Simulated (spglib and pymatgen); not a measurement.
## Ca₂V₂O₇ in P-1

Space group P-1 (No. 2); a = 6.6774 Å, b = 6.9598 Å, c = 7.0358 Å, α = 85.82°, β = 63.85°, γ = 82.72°

```json
[
 {"atom": "Ca", "site": "2i", "symmetry": "1", "x": "0.2641", "y": "0.5524", "z": "0.2625"},
 {"atom": "Ca", "site": "2i", "symmetry": "1", "x": "0.2564", "y": "0.1591", "z": "0.6702"},
 {"atom": "V", "site": "2i", "symmetry": "1", "x": "0.2752", "y": "0.0514", "z": "0.1548"},
 {"atom": "V", "site": "2i", "symmetry": "1", "x": "0.8024", "y": "0.3331", "z": "0.2336"},
 {"atom": "O", "site": "2i", "symmetry": "1", "x": "0.2461", "y": "0.2148", "z": "0.3294"},
 {"atom": "O", "site": "2i", "symmetry": "1", "x": "0.6403", "y": "0.1798", "z": "0.4222"},
 {"atom": "O", "site": "2i", "symmetry": "1", "x": "0.6552", "y": "0.4464", "z": "0.1032"},
 {"atom": "O", "site": "2i", "symmetry": "1", "x": "0.1107", "y": "0.8702", "z": "0.2621"},
 {"atom": "O", "site": "2i", "symmetry": "1", "x": "0.0489", "y": "0.1998", "z": "0.0630"},
 {"atom": "O", "site": "2i", "symmetry": "1", "x": "0.4625", "y": "0.0965", "z": "0.8698"},
 {"atom": "O", "site": "2i", "symmetry": "1", "x": "0.1358", "y": "0.4939", "z": "0.6392"}
]
```

**Question.** List all atoms of the conventional cell.

**Answer.** 22 atoms, in fractional coordinates:

```
atom       x       y       z
----  ------  ------  ------
Ca    0.2641  0.5524  0.2625
Ca    0.7359  0.4476  0.7375
Ca    0.2564  0.1591  0.6702
Ca    0.7436  0.8409  0.3298
V     0.2752  0.0514  0.1548
V     0.7248  0.9486  0.8452
V     0.1976  0.6669  0.7664
V     0.8024  0.3331  0.2336
O     0.2461  0.2148  0.3294
O     0.7539  0.7852  0.6706
O     0.3597  0.8202  0.5778
O     0.6403  0.1798  0.4222
O     0.3448  0.5536  0.8968
O     0.6552  0.4464  0.1032
O     0.1107  0.8702  0.2621
O     0.8893  0.1298  0.7379
O     0.0489  0.1998  0.0630
O     0.9511  0.8002  0.9370
O     0.4625  0.0965  0.8698
O     0.5375  0.9035  0.1302
O     0.1358  0.4939  0.6392
O     0.8642  0.5061  0.3608
```

Coordinates from mp-27614 of the Materials Project (computed, not measured). (spglib and pymatgen; tolerance 0.01 Å.)
